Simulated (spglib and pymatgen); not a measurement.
## CaAsPt in I4₁md

Space group I4₁md (No. 109); a = b = 4.191 Å, c = 44.039 Å, α = β = γ = 90.00°

| atom | site | symmetry | x | y | z |
|---|---|---|---|---|---|
| Ca | 4a | 2mm. | 0.0000 | 0.0000 | 0.2505 |
| Ca | 4a | 2mm. | 0.0000 | 0.0000 | 0.0842 |
| Ca | 4a | 2mm. | 0.0000 | 0.0000 | 0.4172 |
| As | 4a | 2mm. | 0.0000 | 0.0000 | 0.5564 |
| As | 4a | 2mm. | 0.0000 | 0.0000 | 0.7229 |
| As | 4a | 2mm. | 0.0000 | 0.0000 | 0.8899 |
| Pt | 4a | 2mm. | 0.0000 | 0.0000 | 0.6118 |
| Pt | 4a | 2mm. | 0.0000 | 0.0000 | 0.7779 |
| Pt | 4a | 2mm. | 0.0000 | 0.0000 | 0.9453 |

Question: How many optical modes are there at Γ, of which symmetry, and which show in IR and Raman spectra?

Answer: Point group 4mm, 18 atoms in the primitive cell, 54 modes. Γ = 9A1 + 9B1 + 18E. Acoustic: A1 + E. IR active: 8A1 + 17E. Raman active: 8A1 + 9B1 + 17E. Silent: none. (Labels as in phonopy's character tables, standard setting.)

Structure: Materials Project mp-28340, relaxed with DFT. Analysis: spglib and pymatgen, 0.01 Å.
